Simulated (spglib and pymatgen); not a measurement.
# Sb$_{3}$Au: a form to analyse

This cell was written in a non-standard basis with a shifted origin.

```cif
data_Au2Sb6
_chemical_formula_sum 'Au2 Sb6'
_space_group_name_H-M_alt 'P 1'
_space_group_IT_number 1
_cell_length_a 12.58426
_cell_length_b 4.33200
_cell_length_c 12.58426
_cell_angle_alpha 90.000
_cell_angle_beta 151.824
_cell_angle_gamma 110.135
loop_
_space_group_symop_operation_xyz
  'x, y, z'
loop_
_atom_site_label
_atom_site_type_symbol
_atom_site_fract_x
_atom_site_fract_y
_atom_site_fract_z
_atom_site_occupancy
Au1 Au 0.50267 0.01010 0.90035 1
Au2 Au 0.00267 0.01010 0.40035 1
Sb1 Sb 0.27145 0.77888 0.90035 1
Sb2 Sb 0.00267 0.51010 0.90035 1
Sb3 Sb 0.50267 0.51010 0.40035 1
Sb4 Sb 0.73389 0.24132 0.90035 1
Sb5 Sb 0.23389 0.24132 0.40035 1
Sb6 Sb 0.77145 0.77888 0.40035 1
```

**Question.** Reduce this cell to its standard setting and name the space group.

**Answer.** Tetragonal, point group 4/mmm, Pearson symbol tP4; the primitive cell holds 4 atoms. Sites, in one of the equivalent choices of origin:

Space group P4/mmm (No. 123); a = 3.0632 Å, b = 3.0632 Å, c = 11.8151 Å, α = 90.00°, β = 90.00°, γ = 90.00°

```
atom  site  symmetry       x       y       z
----  ----  --------  ------  ------  ------
Sb      2g       4mm  0.0000  0.0000  0.2312
Sb      1b     4/mmm  0.0000  0.0000  0.5000
Au      1a     4/mmm  0.0000  0.0000  0.0000
```

The structure is the DFT-relaxed one (GGA, GGA+U or r2SCAN) of Materials Project entry mp-1219474. Analysis: spglib and pymatgen, 0.01 Å.
